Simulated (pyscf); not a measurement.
PySCF, gas phase, ωB97X-D3(BJ)/def2-SVP geometries. Correlated levels are frozen-core, on RHF or UHF. ΔMP2 is the change of the MP2 total energy from the triple- to the quadruple-zeta basis.

SMILES: [AlH2][PH][GaH2]
```xyz
8

Al    -1.9316    -0.5114     0.7404
P     -0.3174     1.0416     0.3237
Ga     0.5855     0.0758    -1.5173
H     -3.4477    -0.0673     0.8627
H     -1.4691    -2.0088     0.9704
H     -1.0746     2.0973    -0.2493
H      1.1465    -1.3771    -1.3729
H      0.6949     0.9008    -2.8412
```
Charge 0, spin multiplicity 1.

**Question.** How much does it cost (ΔH, 298 K, CCSD(T)/def2-TZVPP + ΔMP2(QZVPP)) to split H₂Al–PH–GaH₂ at its Al–P bond into AlH₂• + •HP–GaH₂?

**Answer.** Al–P to AlH₂• + •HP–GaH₂: 79.3 kcal/mol. The radicals are drawn with the spin at the cut bond; how far it spreads was not checked. H₂Al–PH–GaH₂ may be a fragile minimum: a first optimisation, from another start, lost the drawn bonds. •HP–GaH₂ lies 6.2 kcal/mol over its isomer [H₂P–GaH]•, and others may lie lower still (electronic energy, ωB97M-D3(BJ)). The CCSD(T) − MP2 part came from the unnamed code, without density fitting, on the same reference. The frozen core leaves the outer d or s,p core shells of the metals and heavy elements correlated in the MP2 and CC values, and def2-TZVPP describes them poorly, which can shift differences by a few kcal/mol. Elements up to Kr have no core potential and no relativistic terms here.
